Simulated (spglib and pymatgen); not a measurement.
Space group R-3m, hexagonal axes (No. 166); a = b = 4.1321 Å, c = 31.9037 Å, α = β = 90.00°, γ = 120.00°

```json
[
 {"atom": "La", "site": "6c", "symmetry": "3m", "x": "0.0000", "y": "0.0000", "z": "0.1199"},
 {"atom": "Br", "site": "6c", "symmetry": "3m", "x": "0.0000", "y": "0.0000", "z": "0.3926"}
]
```

Task: How many optical modes are there at Γ, of which symmetry, and which show in IR and Raman spectra?

Result: Point group -3m, 4 atoms in the primitive cell, 12 modes. Γ = 2A1g + 2Eg + 2A2u + 2Eu. Acoustic: A2u + Eu. IR active: A2u + Eu. Raman active: 2A1g + 2Eg. Silent: none. (Labels as in phonopy's character tables, standard setting.)

Coordinates from mp-27679 of the Materials Project (computed, not measured). Analysis: spglib and pymatgen, 0.01 Å.
